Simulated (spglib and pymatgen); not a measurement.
## LiGa(SeO$_{3}$)$_{2}$: a form to analyse

Space group I-42d (No. 122); a = b = 10.7340 Å, c = 10.0195 Å, α = β = γ = 90.00°

```tsv
atom	site	symmetry	x	y	z
Li	8d	.2.	0.4358	0.2500	0.1250
Ga	8d	.2.	0.2500	0.2123	0.3750
Se	16e	1	0.2253	0.0535	0.0907
O	16e	1	0.2942	0.0732	0.2465
O	16e	1	0.3172	0.1587	0.0011
O	16e	1	0.0826	0.2050	0.2899
```

Primitive lattice vectors (Å):
```
-5.3670   5.3670   5.0097
 5.3670  -5.3670   5.0097
 5.3670   5.3670  -5.0097
```

Question: Compute the reciprocal basis b1, b2, b3 (a_i·b_j = 2π δ_ij).

Answer: rows in 1/Å:
```
0.0000  0.5854  0.6271
0.5854  0.0000  0.6271
0.5854  0.5854  0.0000
```

Zone volume 0.4297 Å⁻³.

Question: Reduce the Γ-centred 4×4×4 Monkhorst–Pack mesh by symmetry and time reversal: how many points are left?

Answer: 13 of 64.

The structure is the DFT-relaxed one (GGA, GGA+U or r2SCAN) of Materials Project entry mp-1198930. (spglib and pymatgen; tolerance 0.01 Å.)
